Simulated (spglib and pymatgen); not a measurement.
Space group Imma (No. 74); a = 6.0603 Å, b = 8.5613 Å, c = 6.1391 Å, α = β = γ = 90.00°

| atom | site | symmetry | x | y | z |
|---|---|---|---|---|---|
| Ba | 4e | mm2 | 0.0000 | 0.2500 | 0.0037 |
| Pb | 4b | 2/m.. | 0.0000 | 0.0000 | 0.5000 |
| O | 8g | .2. | 0.2500 | 0.0343 | 0.2500 |
| O | 4e | mm2 | 0.0000 | 0.2500 | 0.5623 |

Problem. Treat the ions as point charges Ba +2, Pb +4, O -2: what are the Madelung potentials and the lattice sum per formula unit?

Solution. Ewald energy -164.87 eV per BaPbO3 (-15908 kJ/mol). Potentials: Ba (4e) -18.52 V, Pb (4b) -40.82 V, O (8g) 21.58 V, O (4e) 21.56 V (zero of potential: the cell average). This is the point-charge term alone, without repulsion, polarisation or covalency.

Coordinates from mp-22230 of the Materials Project (computed, not measured). Worked out with spglib and pymatgen to 0.01 Å.
